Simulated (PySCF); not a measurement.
A run for PySCF: R-M06-2X/def2-TZVPP on C4H6 (SMILES C=C=CC).

```python
from pyscf import gto, dft

mol = gto.M(
    atom='''
    C     2.07257055   -0.07730930    0.23092958
    C     0.82198336    0.26600463    0.12065020
    C    -0.43041992    0.60170626    0.00761309
    C    -1.52861410   -0.31669501   -0.45511318
    H     2.76568257    0.03649336   -0.59549932
    H     2.46766498   -0.48726854    1.15405386
    H    -0.71342260    1.61983389    0.26443391
    H    -2.29964601   -0.41548857    0.31347159
    H    -2.01407844    0.08119046   -1.35010629
    H    -1.14172037   -1.30846717   -0.68481636
    ''',
    basis='def2-tzvpp',
    charge=0, spin=0, verbose=4, max_memory=1800)
mf = dft.RKS(mol, xc='m062x').density_fit(auxbasis='def2-universal-jkfit')
mf.grids.level = 4
mf.conv_tol = 1e-9
mf.max_cycle = 150
mf.kernel()
mf.dip_moment()
```

**Question.** Predict the final total energy.

**Answer.** -155.9538 hartree.
